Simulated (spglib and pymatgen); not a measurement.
Space group Cmc2₁ (No. 36); a = 4.398 Å, b = 26.550 Å, c = 7.335 Å, α = β = γ = 90.00°

```json
[
 {"atom": "Dy", "site": "4a", "symmetry": "m..", "x": "0.0000", "y": "0.1730", "z": "0.2553"},
 {"atom": "Dy", "site": "4a", "symmetry": "m..", "x": "0.0000", "y": "0.4759", "z": "0.2367"},
 {"atom": "Sn", "site": "4a", "symmetry": "m..", "x": "0.0000", "y": "0.1195", "z": "0.7306"},
 {"atom": "Sn", "site": "4a", "symmetry": "m..", "x": "0.0000", "y": "0.2954", "z": "0.0501"},
 {"atom": "Sn", "site": "4a", "symmetry": "m..", "x": "0.0000", "y": "0.5963", "z": "0.1145"},
 {"atom": "Sn", "site": "4a", "symmetry": "m..", "x": "0.0000", "y": "0.0477", "z": "0.3973"},
 {"atom": "Sn", "site": "4a", "symmetry": "m..", "x": "0.0000", "y": "0.2906", "z": "0.4773"},
 {"atom": "Rh", "site": "4a", "symmetry": "m..", "x": "0.0000", "y": "0.0502", "z": "0.0189"},
 {"atom": "Rh", "site": "4a", "symmetry": "m..", "x": "0.0000", "y": "0.2235", "z": "0.7650"},
 {"atom": "Rh", "site": "4a", "symmetry": "m..", "x": "0.0000", "y": "0.6059", "z": "0.4824"}
]
```

Task: List the strongest reflections for Mo Kα radiation (λ = 0.71073 Å).

Result: Simulated powder pattern, Mo Kα, λ = 0.71073 Å (kinematic, ideal powder, no thermal factors, no anomalous dispersion; the 30 strongest lines at most, above 1 %, up to 2θ = 45°):

| 2θ (°) | d (Å) | I/Imax (%) | hkl |
|---|---|---|---|
| 14.46 | 2.824 | 9.7 | (062) |
| 14.58 | 2.801 | 8.3 | (112) |
| 15.22 | 2.684 | 100 | (132) |
| 15.27 | 2.675 | 75 | (171) |
| 16.37 | 2.496 | 26 | (0 10 1) |
| 16.68 | 2.450 | 21 | (190) |
| 17.82 | 2.294 | 20 | (043) |
| 18.08 | 2.261 | 8.2 | (172) |
| 18.49 | 2.213 | 5.3 | (0 12 0) |
| 18.60 | 2.199 | 45 | (200) |
| 19.34 | 2.116 | 6.2 | (1 11 0) |
| 19.70 | 2.077 | 14 | (133) |
| 20.09 | 2.037 | 15 | (192) |
| 22.35 | 1.834 | 7.0 | (004) |
| 22.79 | 1.798 | 7.7 | (0 10 3) |
| 23.64 | 1.735 | 5.2 | (262) |
| 24.69 | 1.662 | 5.4 | (134) |
| 24.87 | 1.650 | 17 | (2 10 1) |
| 25.87 | 1.588 | 14 | (243) |
| 27.85 | 1.476 | 21 | (1 13 3) |
| 27.95 | 1.472 | 12 | (1 17 0) |
| 29.23 | 1.408 | 6.3 | (204) |
| 29.58 | 1.392 | 11 | (2 10 3)+(065) |
| 30.63 | 1.345 | 14 | (332) |
| 30.66 | 1.344 | 10 | (371) |
| 31.57 | 1.306 | 7.1 | (175)+(0 20 1) |
| 33.08 | 1.248 | 7.8 | (0 20 2) |
| 37.71 | 1.100 | 5.2 | (400) |
| 38.22 | 1.086 | 9.7 | (2 20 2) |
| 38.77 | 1.071 | 7.3 | (3 13 3) |

Structure: Materials Project mp-1106269, relaxed with DFT. Analysis: spglib and pymatgen, 0.01 Å.
